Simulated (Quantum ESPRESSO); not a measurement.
```
CELL_PARAMETERS angstrom
      0.00000     6.01520     6.01520
      6.01520     0.00000     6.01520
      6.01520     6.01520     0.00000
ATOMIC_POSITIONS crystal
  K  0.75000 0.75000 0.75000
  K  0.25000 0.25000 0.25000
  Na 0.50000 0.50000 0.50000
  Sc 0.00000 0.00000 0.00000
  I  0.75992 0.24008 0.24008
  I  0.24008 0.75992 0.75992
  I  0.24008 0.75992 0.24008
  I  0.75992 0.24008 0.75992
  I  0.24008 0.24008 0.75992
  I  0.75992 0.75992 0.24008
```
Geometry: a computed entry of the Materials Project; it was not checked against measured cells. It is K2NaScI6 in Fm-3m; whether this form has been observed was not checked. Stability against distortions was not tested. The run has no spin polarisation.

A lattice sum over point charges, one formal value an element (K +1, Na +1, Sc +3, I -1), with no Sternheimer factor, costs far less than a self-consistent run. Taken along the main axis of each site's self-consistent tensor, it gives:

```
site                         V along that axis, point charges (a.u.)
---------------------------  ---------------------------------------
I (atoms 5, 6, 7, 8, 9, 10)                                    0.032
```

Q: How do the values of the PAW reconstruction of the field gradient on a scalar-relativistic PBE ground state (a modified build of Quantum ESPRESSO, JTH datasets) compare?

A: 
```tsv
site	Vzz, PAW (a.u.)	PAW over point charges
I	2.184	68
```
  Cores are frozen. I had no test against all-electron runs. Spin–orbit coupling is left out, a limit on I.
